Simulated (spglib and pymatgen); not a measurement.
```cif
data_As8K8
_chemical_formula_sum 'K8 As8'
_space_group_name_H-M_alt 'P212121'
_space_group_IT_number 19
_space_group_name_Hall 'P 2ac 2ab'
_cell_length_a 6.44796
_cell_length_b 6.70952
_cell_length_c 11.64504
_cell_angle_alpha 90.000
_cell_angle_beta 90.000
_cell_angle_gamma 90.000
loop_
_atom_site_label
_atom_site_type_symbol
_atom_site_symmetry_multiplicity
_atom_site_Wyckoff_symbol
_atom_site_fract_x
_atom_site_fract_y
_atom_site_fract_z
_atom_site_occupancy
K1 K 4 a 0.33233 0.14820 0.28757 1
K2 K 4 a 0.90162 0.10681 0.08221 1
As1 As 4 a 0.09299 0.06480 0.53283 1
As2 As 4 a 0.16891 0.67915 0.11230 1
```

**Question.** What layers does a cut along (100) meet, and what is the surface unit cell?

**Answer.** Surface mesh 6.710 Å × 11.645 Å, angle 90.0°, area 78.13 Å². The stacking repeats (up to a lateral shift) every 6.448 Å. Layers (atoms within 0.1 Å grouped), per mesh:

```csv
layer,height (Å),atoms,gap to next (Å)
1,0.02,As K,0.47
2,0.49,K As,1.05
3,1.54,As K,0.47
4,2.01,K As,1.23
5,3.24,As K,0.47
6,3.71,K As,1.05
7,4.76,As K,0.47
8,5.23,K As,1.23
```

Structure: Materials Project mp-713, relaxed with DFT. Analysis: spglib and pymatgen, 0.01 Å.
